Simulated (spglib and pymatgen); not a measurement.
Simulated powder pattern, Cu Kα1, λ = 1.54056 Å (kinematic, ideal powder, no thermal factors, no anomalous dispersion; the 14 strongest lines at most, above 1 %, up to 2θ = 90°):

| 2θ (°) | I/Imax (%) |
|---|---|
| 26.87 | 100 |
| 33.73 | 58 |
| 35.01 | 17 |
| 42.58 | 30 |
| 51.07 | 17 |
| 53.81 | 14 |
| 55.39 | 14 |
| 56.26 | 25 |
| 65.83 | 7.9 |
| 68.62 | 14 |
| 72.28 | 12 |
| 86.39 | 7.3 |
| 88.40 | 7.2 |
| 89.28 | 6.5 |

Pick the candidate that matches the pattern.
(A) CsSrI3, Cmcm (No. 63), a = 4.8806 Å, b = 16.2584 Å, c = 12.3293 Å, α = β = γ = 90.00°
(B) Sr2H6Os, Fm-3m (No. 225), a = b = c = 7.6246 Å, α = β = γ = 90.00°
(C) SrCaI4, P2/m (No. 10), a = 7.2807 Å, b = 4.6621 Å, c = 8.1093 Å, α = γ = 90.00°, β = 90.23°
(D) Sr2H3I, P-3m1 (No. 164), a = b = 4.2427 Å, c = 7.6828 Å, α = β = 90.00°, γ = 120.00°

D, Sr2H3I, P-3m1 (No. 164), a = b = 4.2427 Å, c = 7.6828 Å, α = β = 90.00°, γ = 120.00°

Other candidates: Sr2H6Os, DFT-relaxed, Materials Project mp-1078677; CsSrI3, DFT-relaxed, Materials Project mp-1080232; SrCaI4, DFT-relaxed, Materials Project mp-1101340.

Coordinates from mp-1019269 of the Materials Project (computed, not measured). By spglib and pymatgen, symprec 0.01 Å.
